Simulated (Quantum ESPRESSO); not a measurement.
**Several settings converged on LiF (I4mm, 2 atoms in the cell)**

```xyz
2
Lattice="0.0000 2.0210 2.0210 2.0210 0.0000 2.0210 2.0210 2.0210 0.0000" Properties=species:S:1:pos:R:3 pbc="T T T"
Li     0.0000     0.0000     0.0500
F      2.0210     2.0210     2.0210
```

Base method: PBE, SSSP 1.1.2 efficiency (PBE) pseudopotentials (plane waves; Quantum ESPRESSO).

Base settings: ecutwfc = 40 Ry; ecutrho = 320 Ry; occupations = smearing; smearing = fd; degauss = 0.0036749 Ry; potentials = {Li: li_pbe_v1.4.uspp.F.UPF, F: f_pbe_v1.4.uspp.F.UPF}; K_POINTS = automatic 8 8 8 0 0 0; conv_thr = 1e-09 Ry; mixing_beta = 0.3.

The count of work is k-points × plane waves × bands × iterations; it is no time. 

**The cutoff for other potential files**

Level: DFT, PBE, plane waves, PSlibrary ultrasoft (PBE, semicore) pseudopotentials.

In this ladder: pseudopotentials = {Li: Li.pbe-s-rrkjus_psl.1.0.0.UPF, F: F.pbe-n-rrkjus_psl.1.0.0.UPF}. Moved along: ecutrho.

The second cell is the first with its lattice scaled by 0.98.

The mesh stays at the base's, so the ladder's end is converged at best in this setting alone.

Only quantities that move along the ladder and can be compared are tabulated.

```csv
ecutwfc,free energy less the last step's (meV/atom),energy of the compressed cell less the first (meV/atom),pressure (GPa),gap on the mesh (eV),count of work / last
52 Ry,39.66,12.71,-0.59,9.074,0.11
63 Ry,15.65,11.55,0.51,9.023,0.13
80 Ry,5.76,11.31,1.10,8.986,0.21
98 Ry,2.35,11.25,1.16,8.979,0.28
115 Ry,0.80,11.21,1.28,8.978,0.35
138 Ry,0.56,11.19,1.31,8.977,0.46
172 Ry,0.13,11.17,1.30,8.977,0.65
230 Ry,0.00,11.17,1.31,8.977,1.0
```

Coarsest ecutwfc that holds the free energy within 5 meV/atom of the last step, with all finer ones: 98 Ry, at 0.28 of the last step's count of work; the step before is off by 5.8 meV/atom.

Coarsest ecutwfc that holds the energy of the compressed cell less the first within 0.2 meV/atom of the last step, with all finer ones: 80 Ry, at 0.21 of the last step's count of work; the step before is off by 0.38 meV/atom.

Coarsest ecutwfc that holds the pressure within 0.5 GPa of the last step, with all finer ones: 80 Ry, at 0.21 of the last step's count of work; the step before is off by 0.80 GPa.

The energy difference between the two cells stays within 1 meV/atom of the last step's from 63 Ry on, the total only from 115 Ry on: much of the error is common to both cells and cancels.

At the lowest cutoff the pressure lies 1.9 GPa under the last step's, the usual sign of Pulay stress in an incomplete plane-wave basis.

**The relaxed cell against the cutoff**

On LiF (Fm-3m, 2 atoms in the cell): atoms on their sites.

In this ladder: calculation = vc-relax; tprnfor = default; tstress = default. Moved along: ecutrho.

The mesh stays at the base's, so the ladder's end is converged at best in this setting alone.

Only quantities that move along the ladder and can be compared are tabulated.

```tsv
ecutwfc	relaxed volume (Å³/atom)	relaxation steps
20 Ry	5.545	4
24 Ry	6.429	3
28 Ry	7.191	2
34 Ry	7.984	2
40 Ry	8.343	3
48 Ry	8.402	3
60 Ry	8.402	3
80 Ry	8.399	3
```

Coarsest ecutwfc that holds the relaxed volume within 0.042 Å³/atom of the last step, with all finer ones: 48 Ry; the step before is off by 0.057 Å³/atom.

At the lowest cutoff the cell relaxes to a volume 34 % smaller than at the highest.

On the base run: the starting cell has typed, rounded lattice constants, without a prior relaxation at this level. Its lattice was rescaled by up to half a per cent. One atom was moved a little off its site on purpose.
